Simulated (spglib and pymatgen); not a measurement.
This cell was written in a non-standard basis with a shifted origin.

```yaml
crystal:
  lattice:
    - [1.96821, -2.21526, 3.00348]
    - [-1.55801, 4.67039, -1.46146]
    - [-5.87784, 3.47454, -3.96843]
  atoms:
    - { symbol: B, position: [0.88916, 0.21983, 0.01096] }
    - { symbol: B, position: [0.38916, 0.71983, 0.13797] }
    - { symbol: Cr, position: [0.38916, 0.71983, 0.42892] }
    - { symbol: V, position: [0.88916, 0.21983, 0.72303] }
```

Q: Find the space group, the conventional cell and the occupied Wyckoff positions.

A: Orthorhombic, point group mm2, Pearson symbol oS8; the primitive cell holds 4 atoms. Sites, in one of the equivalent choices of origin:

Space group Amm2 (No. 38); a = 2.9281 Å, b = 2.9730 Å, c = 7.8975 Å, α = β = γ = 90.00°

```json
[
 {"atom": "V", "site": "2b", "symmetry": "mm2", "x": "0.5000", "y": "0.5000", "z": "0.6478"},
 {"atom": "Cr", "site": "2a", "symmetry": "mm2", "x": "0.0000", "y": "0.0000", "z": "0.8537"},
 {"atom": "B", "site": "2a", "symmetry": "mm2", "x": "0.0000", "y": "0.0000", "z": "0.5628"},
 {"atom": "B", "site": "2b", "symmetry": "mm2", "x": "0.5000", "y": "0.5000", "z": "0.9357"}
]
```

Structure: Materials Project mp-1216398, relaxed with DFT. Worked out with spglib and pymatgen to 0.01 Å.
